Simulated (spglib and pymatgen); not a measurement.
Total pair distribution g(r) of the ideal crystal, all pairs weighted alike, broadened by a Gaussian of σ = 0.08 Å:

```
r (Å) | g(r)
      1.1 |  0.00
      1.2 |  0.01
      1.3 | ## 0.22
      1.4 | ######## 0.92
      1.5 | ####### 0.81
      1.6 | # 0.15
      1.7 |  0.01
      1.8 |  0.01
      1.9 | # 0.18
      2.0 | ####### 0.85
      2.1 | ####### 0.88
      2.2 | ##### 0.65
      2.3 | ####################### 2.80
      2.4 | ############################## 3.58
      2.5 | ######## 0.98
      2.6 | # 0.15
      2.7 | ##### 0.65
      2.8 | ########### 1.26
      2.9 | ######## 0.95
      3.0 | ##### 0.62
      3.1 | ######### 1.03
      3.2 | ######### 1.07
      3.3 | ######## 0.92
      3.4 | ############# 1.51
      3.5 | ############ 1.41
      3.6 | ##### 0.56
      3.7 | ### 0.36
      3.8 | ## 0.24
      3.9 | ### 0.32
      4.0 | ######### 1.05
      4.1 | ############## 1.69
      4.2 | ################ 1.88
      4.3 | ################ 1.88
      4.4 | ######### 1.11
      4.5 | ###### 0.69
      4.6 | ####### 0.82
      4.7 | ######### 1.10
      4.8 | ####### 0.86
      4.9 | ##### 0.63
      5.0 | ###### 0.66
      5.1 | ##### 0.61
      5.2 | ###### 0.69
      5.3 | ####### 0.89
      5.4 | ############# 1.56
      5.5 | ################# 2.00
      5.6 | ########## 1.23
      5.7 | #### 0.49
      5.8 | ##### 0.57
      5.9 | ######## 0.97
      6.0 | ########## 1.21
```

Problem. Which structure gives this pair distribution?
(A) ScCo3B2, P6/mmm (No. 191), a = b = 4.8689 Å, c = 2.9348 Å, α = β = 90.00°, γ = 120.00°
(B) Sc3CoC4, Immm (No. 71), a = 3.4370 Å, b = 4.3222 Å, c = 11.9438 Å, α = β = γ = 90.00°
(C) Sc2CoSi2, C2/m (No. 12), a = 9.8519 Å, b = 3.9424 Å, c = 9.4243 Å, α = γ = 90.00°, β = 118.89°
(D) ScGa5Co, P4/mmm (No. 123), a = b = 4.0990 Å, c = 6.5594 Å, α = β = γ = 90.00°

Solution. B, Sc3CoC4, Immm (No. 71), a = 3.4370 Å, b = 4.3222 Å, c = 11.9438 Å, α = β = γ = 90.00°

Other candidates: ScGa5Co, DFT-relaxed, Materials Project mp-1025242; Sc2CoSi2, DFT-relaxed, Materials Project mp-9902; ScCo3B2, DFT-relaxed, Materials Project mp-4938.

Structure: Materials Project mp-5075, relaxed with DFT. Worked out with spglib and pymatgen to 0.01 Å.
